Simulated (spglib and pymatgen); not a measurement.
Total pair distribution g(r) of the ideal crystal, all pairs weighted alike, broadened by a Gaussian of σ = 0.08 Å:

| r (Å) | g(r) |
|---|---|
| 2.5 | 0.00 |
| 2.6 | 0.01 |
| 2.7 | 0.32 |
| 2.8 | 2.63 |
| 2.9 | 4.53 |
| 3.0 | 1.65 |
| 3.1 | 0.13 |
| 3.2 | 0.00 |
| 3.3 | 0.02 |
| 3.4 | 0.24 |
| 3.5 | 0.52 |
| 3.6 | 0.24 |
| 3.7 | 0.03 |
| 3.8 | 0.22 |
| 3.9 | 1.73 |
| 4.0 | 3.74 |
| 4.1 | 4.41 |
| 4.2 | 4.25 |
| 4.3 | 1.60 |
| 4.4 | 0.42 |
| 4.5 | 0.75 |
| 4.6 | 0.66 |
| 4.7 | 0.19 |
| 4.8 | 0.29 |
| 4.9 | 0.75 |
| 5.0 | 0.65 |
| 5.1 | 0.60 |
| 5.2 | 0.56 |
| 5.3 | 0.17 |
| 5.4 | 0.09 |
| 5.5 | 0.36 |
| 5.6 | 0.68 |
| 5.7 | 1.60 |
| 5.8 | 1.88 |
| 5.9 | 1.07 |
| 6.0 | 0.45 |

Question: Pick the candidate that matches the pair distribution.
(A) Rb4TmI6, R-3c, hexagonal axes (No. 167), a = b = 14.2828 Å, c = 17.2054 Å, α = β = 90.00°, γ = 120.00°
(B) RbCrI3, C2 (No. 5), a = 14.0413 Å, b = 8.1264 Å, c = 14.4209 Å, α = γ = 90.00°, β = 96.05°
(C) RbTiI3, P6₃cm (No. 185), a = b = 14.1368 Å, c = 7.0096 Å, α = β = 90.00°, γ = 120.00°
(D) KTiI3, P6₃ (No. 173), a = b = 14.0581 Å, c = 6.9653 Å, α = β = 90.00°, γ = 120.00°

Answer: C, RbTiI3, P6₃cm (No. 185), a = b = 14.1368 Å, c = 7.0096 Å, α = β = 90.00°, γ = 120.00°

Other candidates: KTiI3, DFT-relaxed, Materials Project mp-640578; RbCrI3, DFT-relaxed, Materials Project mp-27442; Rb4TmI6, DFT-relaxed, Materials Project mp-568627.

Structure: Materials Project mp-27812, relaxed with DFT. Analysis: spglib and pymatgen, 0.01 Å.
